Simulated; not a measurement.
Worked example: self-consistent single point of BAs (F-43m, 2 atoms in the cell) in the unnamed code.

Computed with PBE (plane waves, PAW; the unnamed code).

```
CELL_PARAMETERS angstrom
      0.00000     2.39444     2.39444
      2.39444     0.00000     2.39444
      2.39444     2.39444     0.00000
ATOMIC_POSITIONS crystal
  B  0.25000 0.25000 0.25000
  As 0.00000 0.00000 0.00000
```

Reference input (self-consistent single point, DFT, PBE0, plane waves, default PAW files made with PBE): basis.ecutwfc = 420 eV; kpoints.mp_grid.grid = 8 8 8; hamiltonian.xc = pbe0; hamiltonian.pseudopotentials = {kind: paw} (the program's default PAW files); scf.occupations.method = gaussian; scf.occupations.width = 0.05 eV. This run's input differs from it in these lines:

Input for the unnamed code:
```diff
@@ -14,3 +14,3 @@
 hamiltonian:
-  xc: pbe0
+  xc: pbe
   pseudopotentials:
```

The program printed (abridged):

```
SCF iter   1: F=—  HF=-5012.100851 eV  |F-HF|=—  |Δ(HF+E_count)|=         —  Δρ=7.71e-4  dr2=9.12e-5  ethr=1.77e-3  ⟨swp⟩=5.5  Hψ=2140  notcnv=0
all-band conjugate gradients solve this SCF's bands
preconditioner: auto → none
SCF iter   2: F=—  HF=-5012.100882 eV  |F-HF|=—  |Δ(HF+E_count)|=   3.10e-5  Δρ=4.35e-4  dr2=3.13e-5  ethr=5.07e-7  ⟨swp⟩=2.8  Hψ=896  notcnv=0
SCF iter   3: F=—  HF=-5012.100904 eV  |F-HF|=—  |Δ(HF+E_count)|=   2.22e-5  Δρ=2.39e-4  dr2=4.96e-6  ethr=1.74e-7  ⟨swp⟩=2.3  Hψ=591  notcnv=0
SCF iter   4: F=—  HF=-5012.100927 eV  |F-HF|=—  |Δ(HF+E_count)|=   2.33e-5  Δρ=4.93e-5  dr2=8.49e-7  ethr=2.76e-8  ⟨swp⟩=2.1  Hψ=632  notcnv=0
iter 5 did not close the SCF: its close was put off for the readings that it lacked (scf_convergence_deferred on its scf_iter line)
SCF iter   5: F=-5012.100927 eV  HF=-5012.100927 eV  |F-HF|=2.75e-8  |Δ(HF+E_count)|=   1.37e-7  Δρ=1.15e-5  dr2=4.78e-8  ethr=4.72e-9  ⟨swp⟩=2.0  Hψ=632  notcnv=0
SCF iter   6: F=-5012.100927 eV  HF=-5012.100927 eV  |F-HF|=7.70e-9  |Δ(HF+E_count)|=   1.25e-9  Δρ=4.61e-6  dr2=5.91e-9  ethr=2.65e-10  ⟨swp⟩=2.3  Hψ=1177  notcnv=0
SCF 1 converged in 6 iterations: F = -5012.100927 eV  dr2 = 5.91e-9
Free energy (F): -5012.100927 eV
Internal energy: -5012.100927 eV  (E = F + TS)
E sigma→0 (E₀):  -5012.100927 eV
Fermi energy:    11.609383 eV
--- Forces (eV/Å), atoms counted from 1 ---
  atom   1  B     -0.00000000     0.00000000     0.00000000
  atom   2  As    -0.00000000     0.00000000    -0.00000000
--- Stress (GPa, compression-positive) ---
        1.720850      -0.000000      -0.000000
       -0.000000       1.720850       0.000000
       -0.000000       0.000000       1.720850
  P = ⅓ Tr σ = 1.7209 GPa (17.209 kbar)
  The stress holds the Pulay correction. Without it, at fixed plane waves, as pw.x and ABINIT print it: P = 1.6205 GPa
```

The run converged in 6 iterations. Against the reference run the pressure goes from -1.67 to 1.72 GPa and the gap on the mesh goes from 2.512 to 1.204 eV. The full log also holds: “iter 5 did not close the SCF: its close was put off for the readings that it lacked (scf_convergence_deferred on its scf_iter line)”.

The starting cell comes from a database of computed structures (which also holds hypothetical and non-ambient phases and stackings), without a prior relaxation at this level. Its lattice was rescaled by a random factor within 2.5 % of one. The unnamed code's pressure includes its estimate of the finite-basis (Pulay) stress.
